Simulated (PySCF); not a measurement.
Gas-phase reaction: 5 InHCl₂ = 4 InCl₂ + InH₃ + 2 HCl

Computed with PySCF and rigid-rotor harmonic-oscillator thermochemistry at 1 bar. † marks an energy on the PBE0/def2-TZVP geometry and frequencies; other levels use their own. Open shells (unrestricted): InCl₂ (multiplicity 2); the rest are closed-shell singlets. In: scalar-relativistic def2 core potential, no spin-orbit coupling. InHCl₂, InCl₂, InH₃: computed as isolated molecules; such fragments, hydroxides, amides, oligomers or adducts are transient or little studied in the gas.

PBE/def2-TZVP† gives ΔH°(298 K) = 409 kJ.

Problem. What do r2SCAN/def2-TZVP†, HF/def2-TZVP†, PBE0/def2-TZVP give?

Solution. r2SCAN/def2-TZVP†: 447 kJ; HF/def2-TZVP†: 379 kJ; PBE0/def2-TZVP: 445 kJ. For scale, ΔH°(298 K) is 409 kJ at this level, 494 kJ at ωB97M-V/def2-TZVP†, and runs from 344 to 515 kJ over the 18 levels computed.
